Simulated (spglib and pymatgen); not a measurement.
# Nd3SeBrN2 structure problem

Space group Pnma (No. 62); a = 13.313 Å, b = 4.135 Å, c = 12.853 Å, α = 90.00°, β = 90.00°, γ = 90.00°

```csv
atom,site,symmetry,x,y,z
Nd,4c,.m.,0.0894,0.7500,0.3864
Nd,4c,.m.,0.0200,0.2500,0.8872
Nd,4c,.m.,0.1976,0.2500,0.1554
Se,4c,.m.,0.4354,0.2500,0.1411
Br,4c,.m.,0.2570,0.2500,0.4351
N,4c,.m.,0.0539,0.2500,0.0658
N,4c,.m.,0.1417,0.7500,0.2253
```

Task: Which lines does a powder of this crystal give with Cu Kα radiation (λ = 1.54184 Å)?

Result: Simulated powder pattern, Cu Kα, λ = 1.54184 Å (kinematic, ideal powder, no thermal factors, no anomalous dispersion; the 30 strongest lines at most, above 1 %, up to 2θ = 90°):

| 2θ (°) | d (Å) | I/Imax (%) | hkl |
|---|---|---|---|
| 13.30 | 6.657 | 13 | (200) |
| 14.99 | 5.911 | 45 | (201) |
| 23.57 | 3.775 | 25 | (111) |
| 24.37 | 3.652 | 19 | (302) |
| 26.30 | 3.388 | 93 | (211) |
| 27.69 | 3.222 | 20 | (401) |
| 27.76 | 3.213 | 94 | (004) |
| 28.58 | 3.124 | 41 | (104) |
| 30.35 | 2.945 | 84 | (311) |
| 30.79 | 2.904 | 78 | (113) |
| 30.90 | 2.894 | 18 | (204) |
| 32.72 | 2.737 | 100 | (312) |
| 32.97 | 2.716 | 68 | (213) |
| 34.40 | 2.607 | 51 | (501) |
| 34.59 | 2.593 | 28 | (410) |
| 39.86 | 2.261 | 32 | (503) |
| 43.78 | 2.068 | 52 | (020) |
| 44.53 | 2.034 | 12 | (405) |
| 44.92 | 2.018 | 24 | (414)+(121) |
| 46.35 | 1.959 | 31 | (315) |
| 52.33 | 1.748 | 14 | (316) |
| 52.64 | 1.739 | 32 | (024) |
| 53.12 | 1.724 | 14 | (124) |
| 54.69 | 1.678 | 20 | (017) |
| 55.03 | 1.669 | 16 | (712) |
| 55.16 | 1.665 | 18 | (117) |
| 56.83 | 1.620 | 24 | (521) |
| 60.69 | 1.526 | 18 | (523) |
| 72.40 | 1.305 | 11 | (518) |
| 86.56 | 1.124 | 11 | (0 1 11) |

Coordinates from mp-605821 of the Materials Project (computed, not measured). By spglib and pymatgen, symprec 0.01 Å.
